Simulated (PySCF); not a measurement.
Gas-phase reaction: SiH2ClNH2 + H = H3SiNH2 + Cl

Method: PySCF energies plus ideal-gas RRHO corrections (1 bar). † marks an energy on the PBE0/def2-TZVP geometry and frequencies; other levels use their own. MP2 freezes the core. Open shells (unrestricted): H (multiplicity 2), Cl (multiplicity 2); the rest are closed-shell singlets. Spin-orbit splitting is ignored; it lowers the true energy and changes the entropy of Cl. SiH2ClNH2, H3SiNH2: computed as isolated molecules; such fragments, hydroxides, amides, oligomers or adducts are transient or little studied in the gas. MP2 isn't extrapolated to the basis-set limit.

r2SCAN/def2-TZVP† gives ΔH°(298 K) = 107 kJ.

Question: What do ωB97X-V/def2-TZVP†, PBE0/def2-TZVP, MP2/def2-TZVPP† give?

Answer: ωB97X-V/def2-TZVP†: 99 kJ; PBE0/def2-TZVP: 106 kJ; MP2/def2-TZVPP†: 118 kJ. For scale, ΔH°(298 K) is 107 kJ at this level, 104 kJ at ωB97M-V/def2-TZVP†, and runs from 18 to 136 kJ over the 20 levels computed.
